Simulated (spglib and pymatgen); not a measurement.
Space group P2₁2₁2₁ (No. 19); a = 6.489 Å, b = 6.640 Å, c = 17.422 Å, α = 90.00°, β = 90.00°, γ = 90.00°

| atom | site | symmetry | x | y | z |
|---|---|---|---|---|---|
| K | 4a | 1 | 0.5861 | 0.2291 | 0.1665 |
| K | 4a | 1 | 0.1244 | 0.0850 | 0.4896 |
| S | 4a | 1 | 0.4526 | 0.2294 | 0.3443 |
| S | 4a | 1 | 0.2452 | 0.6428 | 0.1457 |
| S | 4a | 1 | 0.9125 | 0.0859 | 0.0293 |
| S | 4a | 1 | 0.0754 | 0.1186 | 0.1291 |
| S | 4a | 1 | 0.0563 | 0.8599 | 0.1949 |

### Question
Which reflections appear in the electron diffraction pattern down [112]?

### Answer
one of each Friedel pair, out to 0.69 1/Å (kinematic intensities, thin crystal, no double diffraction; above 0.5 % of the strongest):

| hkl | g (1/Å) | d (Å) | I (%) |
|---|---|---|---|
| 1 -1 0 | 0.215 | 4.641 | 2.4 |
| 1 1 -1 | 0.223 | 4.484 | 100 |
| 0 2 -1 | 0.307 | 3.261 | 87 |
| 2 0 -1 | 0.314 | 3.190 | 6.7 |
| 2 -2 0 | 0.431 | 2.320 | 29 |
| 2 2 -2 | 0.446 | 2.242 | 24 |
| 1 -3 1 | 0.481 | 2.080 | 12 |
| 3 -1 -1 | 0.490 | 2.042 | 18 |
| 1 3 -2 | 0.491 | 2.037 | 7.2 |
| 3 1 -2 | 0.500 | 2.002 | 20 |
| 0 4 -2 | 0.613 | 1.631 | 13 |
| 4 0 -2 | 0.627 | 1.595 | 46 |
| 3 -3 0 | 0.646 | 1.547 | 53 |
| 3 3 -3 | 0.669 | 1.495 | 7.7 |
| 2 -4 1 | 0.679 | 1.472 | 12 |
| 4 -2 -1 | 0.688 | 1.452 | 19 |

Structure: Materials Project mp-17146, relaxed with DFT. By spglib and pymatgen, symprec 0.01 Å.
